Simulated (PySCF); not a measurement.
Gas-phase reaction: 2 SnCl4 + 2 H = 2 SnHCl + 3 Cl2

Computed with PySCF and rigid-rotor harmonic-oscillator thermochemistry at 1 bar. † marks an energy on the PBE0/def2-TZVP geometry and frequencies. MP2 freezes the core. Open shells (unrestricted): H (multiplicity 2); the rest are closed-shell singlets. B3LYP is the form with VWN-RPA correlation. Sn: scalar-relativistic def2 core potential, no spin-orbit coupling. SnHCl: computed as isolated molecules; such fragments, hydroxides, amides, oligomers or adducts are transient or little studied in the gas. MP2 isn't extrapolated to the basis-set limit.

ωB97X-V/def2-TZVP† gives ΔH°(298 K) = 621 kJ.

### Question
What do B3LYP/def2-TZVP†, MP2/def2-SVP†, M06-2X/def2-TZVP† give?

### Answer
B3LYP/def2-TZVP†: 495 kJ; MP2/def2-SVP†: 771 kJ; M06-2X/def2-TZVP†: 652 kJ. For scale, ΔH°(298 K) is 621 kJ at this level, 593 kJ at ωB97M-V/def2-TZVP†, and runs from 4 to 771 kJ over the 18 levels computed.
